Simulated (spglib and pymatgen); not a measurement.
Space group Cmce (No. 64); a = 5.281 Å, b = 12.950 Å, c = 5.583 Å, α = β = γ = 90.00°

```csv
atom,site,symmetry,x,y,z
Pr,8f,m..,0.0000,0.1387,0.4834
Cu,4a,2/m..,0.0000,0.0000,0.0000
O,8f,m..,0.0000,0.1860,0.0685
O,8e,.2.,0.2500,0.4849,0.2500
```

### Question
Decompose the zone-centre vibrations into irreducible representations and say which are IR or Raman active.

### Answer
Point group mmm, 14 atoms in the primitive cell, 42 modes. Γ = 5Ag + 4B1g + 3B2g + 6B3g + 4Au + 8B1u + 7B2u + 5B3u. Acoustic: B1u + B2u + B3u. IR active: 7B1u + 6B2u + 4B3u. Raman active: 5Ag + 4B1g + 3B2g + 6B3g. Silent: 4Au. (Labels as in phonopy's character tables, standard setting.)

Coordinates from mp-16115 of the Materials Project (computed, not measured). By spglib and pymatgen, symprec 0.01 Å.
